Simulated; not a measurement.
Input for the program: U-wB97M-V/def2-TZVPP on FSi (SMILES F[Si]), 2S+1 = 2, a spin state set in the input, which need not be the lowest.

Input for the program:
```yaml
crystal:
  periodic: [false, false, false]
  atoms:
    - {symbol: F, position_ang: [-0.00000000, -0.00000000, -0.98545702]}
    - {symbol: Si, position_ang: [0.00000000, 0.00000000, 0.63350808]}
basis:
  gaussian:
    orbitals: def2-TZVPP
hamiltonian:
  xc: {name: wB97M-V}
magnetization: {spin_polarized: true, initial_magnetization: 1}
```

The log:

```
WARN dft: RAYON_NUM_THREADS=2 ignored (pool sized by the plan → 2); use --threads N
Functional definition: wB97M-V
integrals: 0.02 GiB planned
447 factors; their error is unknown
integrals: 0.05 GiB planned
79 factors; integrals over basis functions are off by at most 1.4e-4 eV
mean field: 0.28 GiB planned
mean field evaluation 1: about -10592.4395 eV, gradient 2.3e1 eV
mean field evaluation 2: about -10591.4725 eV, gradient 3.1e1 eV
mean field evaluation 4: about -10594.0610 eV, gradient 2.2e-1 eV
mean field evaluation 8: about -10594.0716 eV, gradient 9.9e-3 eV
mean field evaluation 16: about -10594.0716 eV, gradient 4.0e-5 eV
mean field -10594.07160623 eV, -389.3249506094 hartree, gradient 4.0e-5 eV, S^2 0.751626; 0 other end points of the search recorded, 0 dependent functions left out
reference -10594.07163475 eV, -389.3249516574 hartree; 12, 11 occupied and 61, 62 virtual orbitals, 447 factors
Total energy: -10594.07163475 eV, -389.3249516574 hartree
```

The run converged.

Cost: very roughly 3 core-seconds.
